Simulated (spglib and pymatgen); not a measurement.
```
DyGa2Ni
1.0
    2.03202    -5.05196     0.00000
    2.03202     5.05196     0.00000
    0.00000     0.00000     6.60775
Dy Ga Ni
2 4 2
Direct
  0.56889   0.43111   0.25000
  0.43111   0.56889   0.75000
  0.85145   0.14855   0.44565
  0.14855   0.85145   0.55435
  0.14855   0.85145   0.94565
  0.85145   0.14855   0.05435
  0.28906   0.71094   0.25000
  0.71094   0.28906   0.75000
```

Task: Determine the space group and list the independent atoms.

Result: Orthorhombic, point group mmm, Pearson symbol oS16; the primitive cell holds 8 atoms. Sites, in one of the equivalent choices of origin:

Space group Cmcm (No. 63); a = 4.0640 Å, b = 10.1039 Å, c = 6.6078 Å, α = β = γ = 90.00°

| atom | site | symmetry | x | y | z |
|---|---|---|---|---|---|
| Dy | 4c | m2m | 0.0000 | 0.5689 | 0.2500 |
| Ga | 8f | m.. | 0.0000 | 0.1485 | 0.5544 |
| Ni | 4c | m2m | 0.0000 | 0.2891 | 0.2500 |

Structure: Materials Project mp-1095135, relaxed with DFT. By spglib and pymatgen, symprec 0.01 Å.
